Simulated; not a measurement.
# How well the gap of K2ZrI3Br3 (vacancy-ordered double perovskite-derived) (R3m) can be computed, part 2 of 2

The study climbs from cheap functionals to G0W0 on K2ZrI3Br3 (vacancy-ordered double perovskite-derived) (R3m) and then asks what each convergence step is worth.

Density functionals, hybrids, G0W0, plane waves, PAW. Known limits of the many-body steps: not at the basis limit; no spin-orbit coupling; coarse k mesh.

So far. Step 3 (PBE bands): The gap is direct, at Γ. Step 4 (PBE+SOC): The gap stands −0.29 eV against PBE.

**5. HSE06**

HSE06 mixes in a quarter of exact exchange at short range. Exchange couples all pairs of k points, which makes a full band path dear, so levels are read on the mesh and at chosen points.

This step: DFT, HSE06, plane waves, PAW; PAW set soft_1.

input.yaml

```yaml
crystal:
  lattice:
    - [3.9184020404, 2.2622904728, 6.2796037417]
    - [-3.9184020404, 2.2622904728, 6.2796037417]
    - [0.0, -4.5245809456, 6.2796037417]
  atoms:
    - { symbol: K, position: [0.7496083814, 0.7496083814, 0.7496083814] }
    - { symbol: K, position: [0.2555503225, 0.2555503225, 0.2555503225] }
    - { symbol: Zr, position: [1.0065443007, 0.0065443007, 0.0065443007] }
    - { symbol: I, position: [0.746122116, 0.2505301013, 0.746122116] }
    - { symbol: Br, position: [0.7585637816, 0.2434794402, 0.2434794402] }
    - { symbol: I, position: [0.2505301013, 0.746122116, 0.746122116] }
    - { symbol: Br, position: [0.2434794402, 0.7585637816, 0.2434794402] }
    - { symbol: Br, position: [0.2434794402, 0.2434794402, 0.7585637816] }
    - { symbol: I, position: [0.746122116, 0.746122116, 0.2505301013] }
kpoints:
  mp_grid: { grid: [2, 2, 2] }
  band_path:
    path:
      - [0.0, 0.0, 0.0]
      - [-0.5, -0.5, -0.5]
      - [-0.75, -0.5, -0.25]
      - [-0.5, -0.25, 0.25]
      - [-0.5, 0.0, 0.0]
      - [-0.375, 0.0, 0.375]
      - [-0.625, -0.375, 0.0]
      - [-0.5, -0.5, 0.0]
    npoints: 1
hamiltonian:
  xc: hse06
  pseudopotentials: { kind: paw, paw: { folder: soft_1 } }
scf:
  occupations: { method: fixed }
  n_extra_bands: 7
output:
  eigenvalues: true
```

On the command line:

```
> dft run input.yaml --threads 2 --pin off --max-ram 92160MiB --backend cuda --events-out ev --progress --plain --runs-dir out --devices 1 --max-vram 13GiB
```

Numbers of over 12 decimals in the logs are rounded to 6 here.

Log:

```text
[...]
GPUs: using 1 of 1 available (devices: 1).
[...]
davidson cushion auto → on  (no smearing: the cushion is to keep the highest requested band from converging to the state above it; pin scf.eigensolver.cushion to override)
[...]
GPU FFT provider: cuFFT
GPU libraries: cuBLAS 13.8.2, cuFFT 12.4.0, cuSOLVER 12.3.4
Crystal: 9 atoms, lattice volume = 333.996 Å³
Basis set: ecut = 420 eV, 6507 PW (Γ)
[...]
E sigma→0 (E₀):  -38184.714919 eV
Fermi energy:    3.448674 eV
[...]
--- Band table (eV) ---
  k-point 0: bands = [... 47 lower, 2.7637, 3.3588, 3.4487, 3.4487, 6.1335, 6.1335, 6.1421, 7.8164, ... 3 higher]
  k-point 1: bands = [... 47 lower, 2.5909, 2.6845, 2.7610, 3.2234, 6.3059, 6.4408, 6.4415, 8.5522, ... 3 higher]
  k-point 2: bands = [... 47 lower, 2.1514, 2.3082, 2.5536, 3.3845, 6.1481, 6.7545, 6.7671, 7.7051, ... 3 higher]
  k-point 3: bands = [... 47 lower, 2.0564, 3.1451, 3.2358, 3.2358, 6.2836, 6.4550, 6.4550, 8.5876, ... 3 higher]
[key lines of the parts left out:]
Free energy (F): -38184.714919 eV
```

Wall time 24 s (1 × NVIDIA H100 80GB HBM3 (shared by 6 runs) with 2 threads of AMD EPYC 7R13 (Zen 3), shared host); peak memory 1.2 GiB; 29 s of CPU time.

Numbers from this step:

| Quantity | Value |
| --- | --- |
| gap | 2.685 eV |
| valence top at | Γ |
| conduction bottom at | Γ |
| least direct gap | 2.685 eV |

The gap stands +0.91 eV against PBE.

**6. G0W0, 2×2×2 mesh, 425 empty bands, screening to 68 eV, PAW set soft_1 files**

G0W0 replaces the xc potential by the self-energy, built once from these orbitals. Only a window of levels is corrected, while the sums run over the empty bands that the input names. This step takes PAW set soft_1 files.

This step: G0W0 on PBE, plane waves, PAW; PAW set soft_1.

input.yaml, as its differences from that of step 5:

```diff
@@ -17,15 +17,4 @@
   mp_grid: { grid: [2, 2, 2] }
-  band_path:
-    path:
-      - [0.0, 0.0, 0.0]
-      - [-0.5, -0.5, -0.5]
-      - [-0.75, -0.5, -0.25]
-      - [-0.5, -0.25, 0.25]
-      - [-0.5, 0.0, 0.0]
-      - [-0.375, 0.0, 0.375]
-      - [-0.625, -0.375, 0.0]
-      - [-0.5, -0.5, 0.0]
-    npoints: 1
 hamiltonian:
-  xc: hse06
+  xc: pbe
   pseudopotentials: { kind: paw, paw: { folder: soft_1 } }
@@ -33,4 +22,7 @@
   occupations: { method: fixed }
-  n_extra_bands: 7
-output:
-  eigenvalues: true
+gw:
+  n_empty_bands: 425
+  ecut_chi: 68
+  qp_bands: [v3, c3]
+  qp_kpoints: band_edges
+  screening: { model: contour_deformation }
```

Log:

```text
GPUs: using 1 of 1 available (devices: 1).
[...]
GPU FFT provider: cuFFT
GPU libraries: cuBLAS 13.8.2, cuFFT 12.4.0, cuSOLVER 12.3.4
Crystal: 9 atoms, lattice volume = 333.996 Å³
Basis set: ecut = 420 eV, 6507 PW (Γ)
Bands: 62, of which v1, the nominal top of the filled ones, is band 51 counted from 1 (50 counted from 0)
Symmetry: 6 space group operations
[...]
k-points: 4 of 8
[...]
1    50      3.4739   -18.4087     2.2930   -15.3548  0.7492     2.6904     2.7130  root
[...]
3    51      3.8861   -17.6877     2.0310   -14.9375  0.7524     3.1479     3.1669  root
     3    52      5.9608    -9.8175    -4.7618   -15.4681  0.7369     6.8796     6.8495  root
     3    53      6.1223   -10.2062    -4.8091   -15.9296  0.7325     7.0700     7.0367  root
     3    54      6.1223   -10.2062    -4.8091   -15.9296  0.7325     7.0700     7.0367  root
[key lines of the parts left out:]
SCF converged after 10 iterations
Free energy (F): -38160.286114 eV
Fermi energy:    4.095533 eV
```

The job ended after 18 s (1 × NVIDIA H100 80GB HBM3 (shared by 6 runs) with 2 threads; peak memory 1.5 GiB; 18 s of CPU time).

This step gave:

| Item | Value |
| --- | --- |
| bands summed | 476 |
| RPA ε∞ on this mesh (eigenvalues) | 4.498, 5.007, 5.007 |
| plane waves in the screening matrix | 411 |
| G0W0 gap on the mesh | 3.343 eV |
| k of the valence top | 0, 0, 0 |
| k of the conduction bottom | 0, 0, 0 |
| starting gap on the mesh | 1.729 eV |
| least direct G0W0 gap on the computed points | 3.343 eV |

The gap on the mesh goes from 1.73 eV to 3.34 eV, a correction of +1.61 eV. Between the two edge states, bare exchange in place of the xc potential would open the gap by 8.43 eV, and correlation takes back 6.81 eV. The start differs from the 1.77 eV found before because the density comes from another mesh.

**7. G0W0, 2×2×2 mesh, 1681 empty bands, screening to 170 eV, PAW set soft_1 files**

Another rung: the empty bands reach about as high as the screening cutoff, so the two stay in balance.

input.yaml, as its differences from that of step 6:

```diff
@@ -23,4 +23,4 @@
 gw:
-  n_empty_bands: 425
-  ecut_chi: 68
+  n_empty_bands: 1681
+  ecut_chi: 170.0
   qp_bands: [v3, c3]
```

Log:

```text
GPUs: using 1 of 1 available (devices: 1).
[...]
GPU FFT provider: cuFFT
GPU libraries: cuBLAS 13.8.2, cuFFT 12.4.0, cuSOLVER 12.3.4
Crystal: 9 atoms, lattice volume = 333.996 Å³
Basis set: ecut = 420 eV, 6507 PW (Γ)
Bands: 62, of which v1, the nominal top of the filled ones, is band 51 counted from 1 (50 counted from 0)
Symmetry: 6 space group operations
[...]
k-points: 4 of 8
[...]
GPU buffer pool allocated for 157464 grid points (all kernels)
[...]
SCF iter   1: F=—  HF=-38165.810460 eV  |F-HF|=—  |Δ(HF+E_count)|=         —  Δρ=5.35e-2  dr2=3.44e1  ethr=3.10e-3  ⟨swp⟩=5.0  Hψ=820  notcnv=0  defer=32
[...]
SCF iter  10: F=-38160.286114 eV  HF=-38160.286114 eV  |F-HF|=5.21e-8  |Δ(HF+E_count)|=   8.54e-7  Δρ=3.40e-6  dr2=5.88e-8  ethr=9.80e-11  ⟨swp⟩=18.8  Hψ=1536  notcnv=0
SCF 1 converged in 10 iterations: F = -38160.286114 eV  dr2 = 5.88e-8
[...]
G₀W₀ screening: q 1/4
[... further progress lines ...]
[...]
SCF converged after 10 iterations
Free energy (F): -38160.286114 eV
[...]
Internal energy: -38160.286114 eV  (E = F + TS)
E sigma→0 (E₀):  -38160.286114 eV
Fermi energy:    4.095533 eV
[...]
--- Band table (eV) ---
  k-point 0: bands = [... 47 lower, 3.4763, 4.0210, 4.0955, 4.0955, 5.8248, 5.8248, 5.8348, 7.5036, ... 7 higher]
  k-point 1: bands = [... 47 lower, 3.3157, 3.4049, 3.4739, 3.8783, 5.9813, 6.1080, 6.1108, 8.2510, ... 7 higher]
  k-point 2: bands = [... 47 lower, 2.8785, 3.0732, 3.2811, 4.0357, 5.8311, 6.4036, 6.4152, 7.4612, ... 7 higher]
  k-point 3: bands = [... 47 lower, 2.8313, 3.8140, 3.8861, 3.8861, 5.9608, 6.1223, 6.1223, 8.2825, ... 7 higher]
[...]
0    49      4.0210   -18.0043     1.8125   -15.0645  0.7472     2.8384     2.8937  root
     0    50      4.0955   -17.9934     1.7120   -15.1711  0.7502     2.9338     2.9852  root
     0    51      4.0955   -17.9934     1.7120   -15.1711  0.7502     2.9338     2.9852  root
     0    52      5.8248    -9.6938    -4.9947   -15.2983  0.7348     6.4467     6.4346  root
     0    53      5.8248    -9.6938    -4.9947   -15.2983  0.7348     6.4467     6.4346  root
     0    54      5.8348    -9.7307    -4.9862   -15.3239  0.7344     6.4538     6.4418  root
     1    49      3.4049   -18.0726     2.0403   -14.8925  0.7385     2.1986     2.2651  root
     1    50      3.4739   -18.4087     1.9209   -15.3548  0.7456     2.2804     2.3409  root
     1    51      3.8783   -17.6694     1.6970   -14.8705  0.7485     2.7232     2.7764  root
     1    52      5.9813    -9.8454    -5.0484   -15.4996  0.7325     6.5994     6.5871  root
     1    53      6.1080   -10.1905    -5.1126   -15.9212  0.7280     6.7394     6.7261  root
     1    54      6.1108   -10.1907    -5.0982   -15.9029  0.7279     6.7379     6.7248  root
     2    49      3.0732   -18.9050     2.1021   -15.6567  0.7403     1.8678     1.9270  root
     2    50      3.2811   -18.2568     1.9842   -15.1339  0.7424     2.0792     2.1424  root
     2    51      4.0357   -17.8946     1.7493   -15.0316  0.7488     2.8690     2.9220  root
     2    52      5.8311    -9.6706    -5.0611   -15.3498  0.7338     6.4618     6.4492  root
     2    53      6.4036   -10.8875    -5.2019   -16.7085  0.7197     7.0368     7.0227  root
     2    54      6.4152   -10.9242    -5.2085   -16.7532  0.7195     7.0500     7.0357  root
     3    49      3.8140   -17.4561     1.8250   -14.5014  0.7445     2.6233     2.6843  root
     3    50      3.8861   -17.6877     1.6588   -14.9375  0.7493     2.7435     2.7948  root
     3    51      3.8861   -17.6877     1.6588   -14.9375  0.7493     2.7435     2.7948  root
     3    52      5.9608    -9.8175    -5.0459   -15.4681  0.7326     6.5776     6.5654  root
     3    53      6.1223   -10.2062    -5.1075   -15.9296  0.7279     6.7515     6.7383  root
     3    54      6.1223   -10.2062    -5.1075   -15.9296  0.7279     6.7515     6.7383  root
```

The job ended after 34 s (1 × NVIDIA H100 80GB HBM3 (shared by 6 runs) with 2 threads; peak memory 4.2 GiB; 50 s of CPU time).

Numbers from this step:

```
bands summed                                 : 1732
RPA ε∞ on this mesh (eigenvalues)            : 4.489, 4.997, 4.997
plane waves in the screening matrix          : 1669
q-points in the mesh                         : 8
G0W0 gap on the mesh                         : 3.449 eV
k of the valence top                         : 0, 0, 0
k of the conduction bottom                   : 0, 0, 0
starting gap on the mesh                     : 1.729 eV
Z at the valence top                         : 0.7502
Z at the conduction bottom                   : 0.7348
least direct G0W0 gap on the computed points : 3.449 eV
```

Against the run with 2×2×2 mesh, 425 empty bands, screening to 68 eV, PAW set soft_1 files, the gap moves by +0.11 eV.

Limits: finite bands, cutoff and mesh; no spin-orbit coupling; coarse k mesh. v1 is the top filled band, c1 the lowest empty one. Levels before and after the correction, in eV, zero at the valence-band top of each column:

|  | conduction bottom | valence top |
| --- | --- | --- |
| Kohn-Sham | 1.73 | 0.00 |
| G0W0 | 3.45 | 0.00 |

|  | level | occupation | energy (eV) |
| --- | --- | --- | --- |
| Kohn-Sham | Γ v3 | 2 | -0.075 |
| Kohn-Sham | Γ v2-v1 | 2 | 0.000 |
| Kohn-Sham | Γ c1-c2 | 0 | 1.729 |
| Kohn-Sham | Γ c3 | 0 | 1.739 |
| G0W0 | Γ v3 | 2 | -0.091 |
| G0W0 | Γ v2-v1 | 2 | 0.000 |
| G0W0 | Γ c1-c2 | 0 | 3.449 |
| G0W0 | Γ c3 | 0 | 3.457 |

How the two edges are built up, in eV (the quasiparticle level is the starting level plus Σx plus Σc less Vxc):

| run | edge | start | Σx | Σc | Vxc | Z | QP |
| --- | --- | --- | --- | --- | --- | --- | --- |
| 476 bands | valence top | 4.10 | -17.99 | 2.10 | -15.17 | 0.75 | 3.37 |
| 476 bands | conduction bottom | 5.82 | -9.69 | -4.72 | -15.30 | 0.74 | 6.71 |
| 1732 bands | valence top | 4.10 | -17.99 | 1.71 | -15.17 | 0.75 | 2.99 |
| 1732 bands | conduction bottom | 5.82 | -9.69 | -4.99 | -15.30 | 0.73 | 6.43 |

**8. The ladder**

Times are wall times on 1 × NVIDIA H100 80GB HBM3 (shared by 6 runs) with 2 threads of AMD EPYC 7R13 (Zen 3), shared host, good to a factor of about two. G0W0 rows are gaps on the mesh, lowered by the amount that the mesh misses the start's edges, a rough step that assumes the same correction there.

| level | gap (eV) | least direct gap (eV) | time |
| --- | --- | --- | --- |
| PBE | 1.77 | 1.77 | 16 s |
| PBE+SOC | 1.49 | 1.49 | 9.3 s |
| HSE06 | 2.68 | 2.68 | 24 s |
| G0W0@PBE (425 empty bands) | 3.34 | - | 18 s |
| G0W0@PBE (1681 empty bands) | 3.45 | - | 34 s |

**9. Adding up the best estimate**

| term | eV | running total (eV) |
| --- | --- | --- |
| G0W0 on the mesh, top rung | 3.449 | 3.449 |
| to the limit, by a line in one over the bands through the two top rungs | +0.040 | 3.490 |
| spin-orbit change, from PBE | −0.287 | 3.203 |

**10. Summary of results**

| Quantity | Value |
| --- | --- |
| PBE gap | 1.77 eV, direct |
| HSE06 | 2.68 eV |
| G0W0, top rung on the mesh | 3.45 eV |
| best estimate, G0W0@PBE with spin-orbit change | 3.20 eV |
| GW settings of the top rung | 2×2×2 mesh, 1681 empty bands, screening to 170 eV, PAW set soft_1 files |
| known limits | one-shot GW, static lattice; one k mesh, untested; coarse k mesh |

The best estimate for G0W0@PBE is 3.20 eV, direct on the mesh, against 1.49 eV at the start (both with spin-orbit coupling). The limit rests on the two highest rungs, unchecked by another pair. Among the functionals HSE06 comes nearest: −0.80 eV from the estimate without its spin-orbit term (3.49 eV). All runs took 2.4 min, 36 % of it in G0W0. The 2×2×2 mesh is coarse for this cell (its supercell is 15 Å along the shortest edge). The RPA ε∞ on it, from the PBE start, is 4.49 and 5.00; such meshes misread the long-range screening, most where the gap is narrow.

[Paths, hosts, dates, memory and timing lines, banners, echoed tables and standing remarks are left out of the program output.]

[Logs are printed without paths, hosts, clocks, repeated set-up lines and the standing remarks that a program may print on its own settings, such as how far it seeks lower states.]

[Runs of the session that timed out or met a known fault of the program may be left out.]

[Cells called generated may have been cut or substituted from an entry of the Crystallography Open Database or the Materials Project.]

[Hosts, paths, dates, database ids (printed as entryN), source tags and the programs' standing remarks are cut or masked in the printed files.]
